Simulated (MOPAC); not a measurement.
Input file for MOPAC: AM1 on PH3 (SMILES P).

```
AM1 1SCF PRECISE CHARGE=0 THREADS=1
H3P

P     -0.02085188 1    -0.23213060 1     0.45187496 1
H      0.04990903 1    -0.33485488 1    -0.96146036 1
H     -1.43401755 1    -0.15796608 1     0.48059110 1
H      0.15194675 1     1.17264521 1     0.46321090 1
```

The log:

```
*******************************************************************************
 **                                                                           **
 **                              MOPAC v23.2.5                                **
 **                                                                           **
 *******************************************************************************
 ** MOPAC's Digital Object Identifier: https://doi.org/10.5281/zenodo.6511958 **
 **                                                                           **
 ** Please cite the open-source release paper for use of this MOPAC version:  **
 ** J. E. Moussa and J. J. P. Stewart (2026)                                  **
 ** MOPAC: An open-source semiempirical molecular orbital program             **
 ** J. Open Source Softw., 11(119), 8025, https://doi.org/10.21105/joss.08025 **
 *******************************************************************************

                              AM1 CALCULATION RESULTS

 *******************************************************************************
 *  AM1        - The AM1 Hamiltonian to be used
 *
 *
 *
 *                 CHARGE ON SYSTEM = 0
 *
 *
 *
 *  PRECISE    - TIGHTER CRITERIA TO BE USED
 *  1SCF       - DO 1 SCF AND THEN STOP
 *  THREADS=1  - MULTI-THREADING NOT USED
 *  T=         - A TIME OF 172800.0 SECONDS REQUESTED
 *  DUMP=N     - RESTART FILE WRITTEN EVERY 7200.0 SECONDS REQUESTED
 *******************************************************************************
AM1 1SCF PRECISE CHARGE=0 THREADS=1
 H3P

   ATOM   CHEMICAL          X               Y               Z
  NUMBER   SYMBOL      (ANGSTROMS)     (ANGSTROMS)     (ANGSTROMS)

     1       P         -0.02085188  *  -0.23213060  *   0.45187496  *
     2       H          0.04990903  *  -0.33485488  *  -0.96146036  *
     3       H         -1.43401755  *  -0.15796608  *   0.48059110  *
     4       H          0.15194675  *   1.17264521  *   0.46321090  *



          CARTESIAN COORDINATES

    NO.       ATOM           X           Y           Z

     1         P         -0.0209     -0.2321      0.4519
     2         H          0.0499     -0.3349     -0.9615
     3         H         -1.4340     -0.1580      0.4806
     4         H          0.1519      1.1726      0.4632

  H: (AM1): M.J.S. DEWAR ET AL, J. AM. CHEM. SOC. 107 3902-3909 (1985)
  P: (AM1): M.J.S.DEWAR, JIE, C, THEOCHEM, 187, 1 (1989)

           Empirical Formula: H3 P  =     4 atoms



      MOLECULAR POINT GROUP   :   C3v


      RHF CALCULATION, NO. OF DOUBLY OCCUPIED LEVELS = 4


 -------------------------------------------------------------------------------
 AM1 1SCF PRECISE CHARGE=0 THREADS=1
 H3P



     1SCF WAS SPECIFIED, SO BFGS WAS NOT USED
     SCF FIELD WAS ACHIEVED


                              AM1 CALCULATION
                                                       MOPAC v23.2.5 Linux




          FINAL HEAT OF FORMATION =         12.38210 KCAL/MOL =      51.80670 KJ/MOL


          COSMO AREA              =         62.27 SQUARE ANGSTROMS
          COSMO VOLUME            =         44.60 CUBIC ANGSTROMS

          IONIZATION POTENTIAL    =         10.547756 EV
          HOMO LUMO ENERGIES (EV) =        -10.548  1.204
          NO. OF FILLED LEVELS    =          4
          MOLECULAR WEIGHT        =         33.9975         POINT GROUP:  C3v

          MOLECULAR DIMENSIONS (Angstroms)

            Atom       Atom       Distance
            H     3    H     2     2.07674
            H     4    H     2     1.79475
            P     1    H     2     0.75630


          SCF CALCULATIONS        =          1





   ATOM   CHEMICAL          X               Y               Z
  NUMBER   SYMBOL      (ANGSTROMS)     (ANGSTROMS)     (ANGSTROMS)

     1       P         -0.02085188  *  -0.23213060  *   0.45187496  *
     2       H          0.04990903  *  -0.33485488  *  -0.96146036  *
     3       H         -1.43401755  *  -0.15796608  *   0.48059110  *
     4       H          0.15194675  *   1.17264521  *   0.46321090  *

                             CARTESIAN COORDINATES

   1    P       -0.020851880    -0.232130600     0.451874960
   2    H        0.049909030    -0.334854880    -0.961460360
   3    H       -1.434017550    -0.157966080     0.480591100
   4    H        0.151946750     1.172645210     0.463210900


           Empirical Formula: H3 P  =     4 atoms



      MOLECULAR POINT GROUP   :   C3v


                  EIGENVALUES
 -20.91740 -12.74752 -12.74509 -10.54776   1.20423   1.67888   1.68233


              NET ATOMIC CHARGES AND DIPOLE CONTRIBUTIONS

  ATOM NO.   TYPE          CHARGE      No. of ELECS.   s-Pop       p-Pop
    1          P          -0.076709        5.0767     1.81125     3.26546
    2          H           0.025928        0.9741     0.97407
    3          H           0.025391        0.9746     0.97461
    4          H           0.025390        0.9746     0.97461
 DIPOLE           X         Y         Z       TOTAL
 POINT-CHG.    -0.142     0.168    -0.171     0.279
 HYBRID        -1.066     1.254    -1.248     2.065
 SUM           -1.208     1.422    -1.419     2.344


          ATOMIC ORBITAL ELECTRON POPULATIONS

     Atom    s        px        py        pz
    1  P   1.81125   1.07721   1.09408   1.09418
    2  H   0.97407
    3  H   0.97461
    4  H   0.97461

 **********************
 *                    *
 * JOB ENDED NORMALLY *
 *                    *
 **********************




 == MOPAC DONE ==
```

The run finished.

Cost: about 0.020 core-seconds (a rough figure).
